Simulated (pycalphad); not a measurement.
Computed with pycalphad from the COST 507 light-alloy database (1999), at 1 atm. The database dates from 1999; later assessments differ in places, in temperatures and in the compounds included. Phase fractions are per mole of atoms.

**Question.** Give the equilibrium state of Al-2.48Mg-9.73Cu (at.%) at 620 K.

**Answer.** FCC_A1, fraction 0.696, with 0.97 Mg, 0.41 Cu at.%; ALCU_THETA, fraction 0.232, with no Mg, 33.0 Cu at.%; SPHASE, fraction 0.072, with 25.0 Mg, 25.0 Cu at.%.

**Question.** Give the equilibrium state of Al-2.48Mg-9.73Cu (at.%) at 860 K.

**Answer.** LIQUID, fraction 0.942, with 2.6 Mg, 10.3 Cu at.%; FCC_A1, fraction 0.058, with 0.70 Mg, 1.1 Cu at.%.

Database names, with the compositions (at.%) that they take in these runs: ALCU_THETA: Al 67 Cu 32; SPHASE: Al 50 Mg 25 Cu 25. FCC_A1 is fcc. An entry "none" or "no" means that the model of the phase leaves that element out.
